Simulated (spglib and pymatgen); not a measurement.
Simulated powder pattern, Fe Kα, λ = 1.93735 Å (kinematic, ideal powder, no thermal factors, no anomalous dispersion; the 14 strongest lines at most, above 1 %, up to 2θ = 90°):

```json
[
 {"2θ (°)": "25.92", "I/Imax (%)": "22"},
 {"2θ (°)": "26.49", "I/Imax (%)": "36"},
 {"2θ (°)": "26.59", "I/Imax (%)": "100"},
 {"2θ (°)": "26.89", "I/Imax (%)": "53"},
 {"2θ (°)": "27.44", "I/Imax (%)": "28"},
 {"2θ (°)": "28.73", "I/Imax (%)": "26"},
 {"2θ (°)": "31.93", "I/Imax (%)": "35"},
 {"2θ (°)": "40.33", "I/Imax (%)": "17"},
 {"2θ (°)": "41.48", "I/Imax (%)": "26"},
 {"2θ (°)": "42.90", "I/Imax (%)": "47"},
 {"2θ (°)": "44.60", "I/Imax (%)": "36"},
 {"2θ (°)": "44.65", "I/Imax (%)": "39"},
 {"2θ (°)": "47.24", "I/Imax (%)": "20"},
 {"2θ (°)": "48.13", "I/Imax (%)": "23"}
]
```

Question: Which structure gives this pattern?
(A) Ba2EuCl7, P2₁/c (No. 14), a = 7.0458 Å, b = 15.7692 Å, c = 10.7519 Å, α = γ = 90.00°, β = 91.27°
(B) KEu2Cl7, P2₁/c (No. 14), a = 7.1798 Å, b = 13.2160 Å, c = 13.3254 Å, α = γ = 90.00°, β = 90.39°
(C) Rb2EuCl5, Pnma (No. 62), a = 13.1550 Å, b = 8.9682 Å, c = 8.1394 Å, α = β = γ = 90.00°
(D) K2EuCl5, Pnma (No. 62), a = 12.7917 Å, b = 8.7484 Å, c = 7.9258 Å, α = β = γ = 90.00°

Answer: A, Ba2EuCl7, P2₁/c (No. 14), a = 7.0458 Å, b = 15.7692 Å, c = 10.7519 Å, α = γ = 90.00°, β = 91.27°

Other candidates: Rb2EuCl5, DFT-relaxed, Materials Project mp-1209650; KEu2Cl7, DFT-relaxed, Materials Project mp-1211760; K2EuCl5, DFT-relaxed, Materials Project mp-1212510.

Coordinates from mp-29550 of the Materials Project (computed, not measured). Analysis: spglib and pymatgen, 0.01 Å.
